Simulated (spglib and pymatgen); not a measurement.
Film: Lu5Pt3, P6₃/mcm (No. 193), a = b = 8.2391 Å, c = 5.9759 Å, α = β = 90.00°, γ = 120.00°.

Substrate: GaN, P6₃mc (No. 186), a = b = 3.1889 Å, c = 5.1924 Å, α = β = 90.00°, γ = 120.00°; face (100).

Find a small coincidence cell for low-index faces of Lu5Pt3 on GaN (100), and its misfit.

One answer among several that fit: lattice matching after Zur and McGill, cells up to 250 Å², about 3 % in length and 1 % in angle, strain as put on the film; geometry alone, chemistry at the interface ignored.

| film face | film meshes | substrate meshes | area (Å²) | side 1 (Å) | side 2 (Å) | angle (°) | strain 1 (%) | strain 2 (%) |
|---|---|---|---|---|---|---|---|---|
| (001) | none | – | – | – | – | – | – | – |
| (100) | none | – | – | – | – | – | – | – |
| (110) | none | – | – | – | – | – | – | – |
| (101) | 3 | 14 | 231.8 | 10.38 | 22.32 | 90.0 | +2.0 | -1.2 |

GaN: Structure: Materials Project mp-804, relaxed with DFT.

Structure: Materials Project mp-1190342, relaxed with DFT. Analysis: spglib and pymatgen, 0.01 Å.
